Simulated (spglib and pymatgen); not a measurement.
LiCa₂CuN₂ in P4₂/mnm

```cif
data_Ca4Cu2Li2N4
_chemical_formula_sum 'Li2 Ca4 Cu2 N4'
_space_group_name_H-M_alt 'P42/mnm'
_space_group_IT_number 136
_space_group_name_Hall '-P 4n 2n'
_cell_length_a 5.30352
_cell_length_b 5.30352
_cell_length_c 6.62918
_cell_angle_alpha 90.000
_cell_angle_beta 90.000
_cell_angle_gamma 90.000
loop_
_atom_site_label
_atom_site_type_symbol
_atom_site_symmetry_multiplicity
_atom_site_Wyckoff_symbol
_atom_site_fract_x
_atom_site_fract_y
_atom_site_fract_z
_atom_site_occupancy
Li1 Li 2 a 0.00000 0.00000 0.00000 1
Ca1 Ca 4 d 0.00000 0.50000 0.25000 1
Cu1 Cu 2 b 0.00000 0.00000 0.50000 1
N1 N 4 f 0.25184 0.25184 0.00000 1
```

**Question.** Do the factor-group analysis of the Γ-point phonons.

**Answer.** Point group 4/mmm, 12 atoms in the primitive cell, 36 modes. Γ = A1g + A2g + 2B1g + 2B2g + 3Eg + A1u + 4A2u + 3B1u + 8Eu. Acoustic: A2u + Eu. IR active: 3A2u + 7Eu. Raman active: A1g + 2B1g + 2B2g + 3Eg. Silent: A2g + A1u + 3B1u. (Labels as in phonopy's character tables, standard setting.)

**Question.** Which tensor components does the point group allow?

**Answer.** 
```
Item                                                                                   Result
------------------------  -------------------------------------------------------------------
Point group                                                                             4/mmm
Centre of inversion                                                                       yes
Chiral (Sohncke) group                                                                     no
Spontaneous polarisation                                                            forbidden
Dielectric tensor                                       2 independent; non-zero ε11, ε22, ε33
Piezoelectric tensor                                                                 all zero
Elastic tensor            6 independent; non-zero C11, C12, C13, C22, C23, C33, C44, C55, C66
```

(Cartesian frame: a along x, b in the xy plane; Voigt indices.)

Coordinates from mp-1222411 of the Materials Project (computed, not measured). (spglib and pymatgen; tolerance 0.01 Å.)
